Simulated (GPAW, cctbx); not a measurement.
# Y3GaC: what bonding does to one electron reflection, worked out

Y3GaC, Pm-3m (no. 221), a = 4.8569 Å, b = 4.8569 Å, c = 4.8569 Å, α = 90.00°, β = 90.00°, γ = 90.00°.

```csv
atom,mult.,x,y,z
Y1,3,0,1/2,1/2
Ga1,1,0,0,0
C1,1,1/2,1/2,1/2
```

The structure was built from the perovskite structure type, with a starting volume within about 10 % of a database entry's, and then relaxed; it need not be the stable form.

A DFT run (GPAW, PBE, 550 eV, 5×5×5 k-points, Fermi–Dirac width 0.1 eV) gives the static X-ray structure factor of 010 as 12.078 e for the conventional cell; superposed free atoms give 11.725 e. **Problem.** Find the Fourier component V of the crystal potential and the two-beam extinction distance at 300 kV in both cases.

## 1. Geometry

The cell volume is Ω = 114.57 Å³ and d(010) = 4.8569 Å, so g = 1/d = 0.2059 Å⁻¹.

## 2. The nuclei

Electrons feel nuclei as well as electrons, so the nuclear charges are summed with the same phases.

Phase sums Σ exp(2πi h·x), turned so that the total is real and positive: Y +1.000, Ga -1.000, C +1.000. Then F_Z = 39 × (+1.000) + 31 × (-1.000) + 6 × (+1.000) = 14.00 e. The electron term has the same sign for this reflection.

## 3. Mott–Bethe

Poisson's equation, term by term, gives V = (e/4πε₀)(F_Z − F)/(πΩg²), with e/4πε₀ = 14.3996 V Å.

The prefactor is 14.3996 × 4.8569²/(π × 114.57) = 0.94369 V per electron. Free atoms: (14.00 − 11.725) × 0.94369 = 2.147 V. Crystal: (14.00 − 12.078) × 0.94369 = 1.814 V. F changes by +3.01 % and V by -15.5 %: the same 0.35 e is measured against F_Z − F = 2.3 e in place of F = 11.7 e.

## 4. Extinction distance

In the two-beam case ξ = 1/(λU) with U = 2γm₀eV/h², that is ξ = 150.41 V Å²/(γλV).

At 300 kV, λ = 0.01969 Å and γ = 1.5871. Free atoms: ξ = 2242 Å. Crystal: ξ = 2654 Å. The thickness fringes go as sin²(πt/ξ), so the two patterns slip by a quarter of a period when t|1/ξ₁ − 1/ξ₀| = 1/4, at t ≈ 361 nm. Thermal motion, absorption and many-beam coupling, left out here, change a real pattern.

## 5. Answer

V(010) is 1.81 V against 2.15 V, and ξ is 2654 against 2242 Å. Limits: static atoms, two beams.

Wall times of the underlying runs (Y3GaC), on shared hosts:

| program | run | level | atoms | k-mesh | cutoff | hardware | wall time |
| --- | --- | --- | --- | --- | --- | --- | --- |
| GPAW | relaxation | PBE | 5 | 4×4×4 | 670 eV | 4 MPI ranks of Intel Xeon at 2.60GHz (Ice Lake) | 25 s |
| GPAW | SCF and density | PBE | 5 | 5×5×5 | 550 eV | 4 MPI ranks of Intel Xeon at 2.60GHz (Ice Lake) | 11 s |
| cctbx | structure factors | – | – | – | – | 1 thread of Intel Xeon at 2.60GHz (Ice Lake) | 0.27 s |

Each time is that of one step. Some steps read the files of earlier runs, which need not all be listed here.

[Outputs are excerpts: Python notices, other lines and further rows are left out; steps that failed or that the build refused (PBEsol, TPSS) are not shown.]

[Logs are printed without paths, hosts, clocks, repeated set-up lines and the standing remarks that a program may print on its own settings, such as how far it seeks lower states.]
